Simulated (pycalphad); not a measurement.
CALPHAD calculation (pycalphad, COST 507 light-alloy database (1999)), 1 atm. The database dates from 1999; later assessments differ in places, in temperatures and in the compounds included. Amounts are mole fractions of atoms.

Q: Give the equilibrium state of Mg-64.8Fe (at.%) at 1330 K.

A: FCC_A1, fraction 0.648, with 99.82 Fe at.%; LIQUID, fraction 0.352, with 0.19 Fe at.%.

Q: Give the equilibrium state of Mg-64.8Fe (at.%) at 890 K.

A: BCC_A2, fraction 0.648, with 99.99 Fe at.%; HCP_A3, fraction 0.352, with <0.01 Fe at.%.

FCC_A1 is fcc; BCC_A2 is bcc; HCP_A3 is hcp.
